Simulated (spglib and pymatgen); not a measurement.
Ba$_{4}$Tb$_{2}$Cd$_{3}$S$_{10}$: a form to analyse

Space group Cmc2₁ (No. 36); a = 4.191 Å, b = 18.270 Å, c = 26.943 Å, α = β = γ = 90.00°

| atom | site | symmetry | x | y | z |
|---|---|---|---|---|---|
| Ba | 4a | m.. | 0.0000 | 0.5948 | 0.1607 |
| Ba | 4a | m.. | 0.0000 | 0.5756 | 0.3438 |
| Ba | 4a | m.. | 0.0000 | 0.1626 | 0.8888 |
| Ba | 4a | m.. | 0.0000 | 0.1619 | 0.6099 |
| Tb | 4a | m.. | 0.0000 | 0.5028 | 0.0001 |
| Tb | 4a | m.. | 0.0000 | 0.0788 | 0.7467 |
| Cd | 4a | m.. | 0.0000 | 0.2173 | 0.2683 |
| Cd | 4a | m.. | 0.0000 | 0.1590 | 0.0380 |
| Cd | 4a | m.. | 0.0000 | 0.1537 | 0.4560 |
| S | 4a | m.. | 0.0000 | 0.4237 | 0.1795 |
| S | 4a | m.. | 0.0000 | 0.4106 | 0.3157 |
| S | 4a | m.. | 0.0000 | 0.3498 | 0.0108 |
| S | 4a | m.. | 0.0000 | 0.3470 | 0.4812 |
| S | 4a | m.. | 0.0000 | 0.2300 | 0.7340 |
| S | 4a | m.. | 0.0000 | 0.2111 | 0.1220 |
| S | 4a | m.. | 0.0000 | 0.2074 | 0.3689 |
| S | 4a | m.. | 0.0000 | 0.0733 | 0.2528 |
| S | 4a | m.. | 0.0000 | 0.0158 | 0.0667 |
| S | 4a | m.. | 0.0000 | 0.0113 | 0.4294 |

### Question
Which reflections appear in the electron diffraction pattern down [211]?

### Answer
one of each Friedel pair, out to 0.50 1/Å (kinematic intensities, thin crystal, no double diffraction; above 0.5 % of the strongest):

```csv
hkl,g (1/Å),d (Å),I (%)
0 2 -2,0.132,7.561,0.6
1 -1 -1,0.248,4.039,7.1
0 4 -4,0.265,3.780,36
1 1 -3,0.269,3.718,6.2
1 -3 1,0.292,3.424,54
1 3 -5,0.344,2.907,36
1 -5 3,0.380,2.633,7.5
0 6 -6,0.397,2.520,4.2
1 5 -7,0.446,2.240,100
1 -7 5,0.488,2.049,13
2 0 -4,0.500,2.001,4.2
```

The structure is the DFT-relaxed one (GGA, GGA+U or r2SCAN) of Materials Project entry mp-17513. Analysis: spglib and pymatgen, 0.01 Å.
